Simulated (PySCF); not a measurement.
Gas-phase reaction: 6 H2SiO = 2 Si2H6 + Si2O2 + 2 O2

Method: PySCF energies plus ideal-gas RRHO corrections (1 bar). † marks an energy on the PBE0/def2-TZVP geometry and frequencies; other levels use their own. 6-31G* has spherical d functions here. Open shells (unrestricted): O2 (multiplicity 3); the rest are closed-shell singlets. B3LYP is the form with VWN-RPA correlation. H2SiO, Si2O2: computed as isolated molecules; such fragments, hydroxides, amides, oligomers or adducts are transient or little studied in the gas. The harmonic model lacks anharmonicity and excited electronic states, which grow with temperature; levels with a mode under 35 cm⁻¹ are left out. Internal rotation in Si2H6 is treated as a harmonic vibration of one conformer, which makes the entropy rough.

ΔH° and ΔS° at 298 K: B3LYP/6-31G* 170 kJ, -181 J/K; HF/6-31G* -28 kJ, -185 J/K; HF/def2-TZVP† 80 kJ, -182 J/K.

**Question.** With the heat capacities included, give log10 K (1 bar) at 500, 600, 800, 1400, 2500 K from B3LYP/6-31G*, HF/6-31G*, HF/def2-TZVP†.

**Answer.** 
```json
[
 {"T (K)": "500", "B3LYP/6-31G*": "-27.0", "HF/6-31G*": "-6.6", "HF/def2-TZVP†": "-17.7"},
 {"T (K)": "600", "B3LYP/6-31G*": "-24.0", "HF/6-31G*": "-7.0", "HF/def2-TZVP†": "-16.2"},
 {"T (K)": "800", "B3LYP/6-31G*": "-20.0", "HF/6-31G*": "-7.3", "HF/def2-TZVP†": "-14.2"},
 {"T (K)": "1400", "B3LYP/6-31G*": "-14.8", "HF/6-31G*": "-7.6", "HF/def2-TZVP†": "-11.5"},
 {"T (K)": "2500", "B3LYP/6-31G*": "-11.3", "HF/6-31G*": "-7.3", "HF/def2-TZVP†": "-9.5"}
]
```
